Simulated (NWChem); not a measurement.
System meant: CH3Cl2InS; SMILES [S]([In]([Cl])[Cl])C

The following NWChem deck was run.

```
start job
memory heap 200 mb stack 900 mb global 1100 mb
geometry units angstroms noautoz
  In     0.033587     0.275690     0.000000
  Cl     0.947354     2.421313     0.000000
  Cl    -2.304407     0.118210     0.000000
  S      1.327326    -1.717858     0.000000
  C      0.019523    -2.994405     0.000000
  H     -0.609237    -2.939072     0.897811
  H      0.550771    -3.956404     0.000000
  H     -0.609237    -2.939072    -0.897811
end
basis spherical
  * library def2-svp
end
ecp
  In library def2-ecp
end
dft
  xc pbe0
  iterations 4
  mulliken
end
task dft energy
```

End of the output:

```
    Atom       Charge   Shell Charges
 -----------   ------   -------------------------------------------------------
    1 In  21    20.99   1.38  0.54  0.69  0.38  3.03  2.84  1.05  0.58  9.41  1.09
    2 Cl  17    17.04   2.00  1.96  1.05  0.79  5.82  2.23  3.18  0.01
    3 Cl  17    17.06   2.00  1.96  1.05  0.80  5.82  2.23  3.19  0.01
    4 S   16    15.87   2.00  1.95  0.98  0.65  5.81  1.87  2.53  0.07
    5 C    6     6.16   1.96  0.60  0.34  1.86  1.34  0.07
    6 H    1     0.96   0.64  0.25  0.07
    7 H    1     0.96   0.63  0.25  0.07
    8 H    1     0.96   0.64  0.25  0.07

 center of mass
 --------------
 x =   0.00012858 y =   0.13630131 z =   0.00000000

 moments of inertia (a.u.)
 ------------------
        1604.550675345273           0.000000000000           0.000000000000
           0.000000000000         986.356950515528           0.000000000000
           0.000000000000           0.000000000000        2579.303494558486

     Multipole analysis of the density
     ---------------------------------

     L   x y z        total         alpha         beta         nuclear
     -   - - -        -----         -----         ----         -------
     0   0 0 0     -0.000000    -40.000000    -40.000000     80.000000

     1   1 0 0      0.031562      1.097179      1.097179     -2.162796
     1   0 1 0     -1.037305      6.431688      6.431688    -13.900680
     1   0 0 1     -0.000000     -0.000000     -0.000000      0.000000

     2   2 0 0    -56.010678   -268.642323   -268.642323    481.273968
     2   1 1 0      0.622570      1.604916      1.604916     -2.587261
     2   1 0 1      0.000000      0.000000      0.000000      0.000000
     2   0 2 0    -49.400756   -445.415933   -445.415933    841.431109
     2   0 1 1     -0.000000     -0.000000     -0.000000      0.000000
     2   0 0 2    -48.660749    -27.208883    -27.208883      5.757017

 ------------------------------------------------------------------------
 dft energy failed                                                                                  0
 ------------------------------------------------------------------------
 ------------------------------------------------------------------------
  current input line :
    24: task dft energy
 ------------------------------------------------------------------------
 ------------------------------------------------------------------------
 This type of error is most commonly associated with calculations not reaching convergence criteria
 ------------------------------------------------------------------------
 For more information see the NWChem manual at https://nwchemgit.github.io

0:dft energy failed:Received an Error in Communication
```

### Question
Find the fault in this run and fix the input.

### Answer
The run did not converge; its last values are not results. Cause: the SCF was allowed too few iterations. This input runs:
```
start job
memory heap 200 mb stack 900 mb global 1100 mb
geometry units angstroms noautoz
  In     0.033587     0.275690     0.000000
  Cl     0.947354     2.421313     0.000000
  Cl    -2.304407     0.118210     0.000000
  S      1.327326    -1.717858     0.000000
  C      0.019523    -2.994405     0.000000
  H     -0.609237    -2.939072     0.897811
  H      0.550771    -3.956404     0.000000
  H     -0.609237    -2.939072    -0.897811
end
basis spherical
  In library def2-svp
  Cl library def2-svp
  S library def2-svp
  C library def2-svp
  H library def2-svp
end
ecp
  In library def2-ecp
end
dft
  xc pbe0
  iterations 150
  mulliken
end
task dft energy
```
It converges to -1547.83466 Ha (PBE0/def2-SVP with def2 effective core potentials on In).
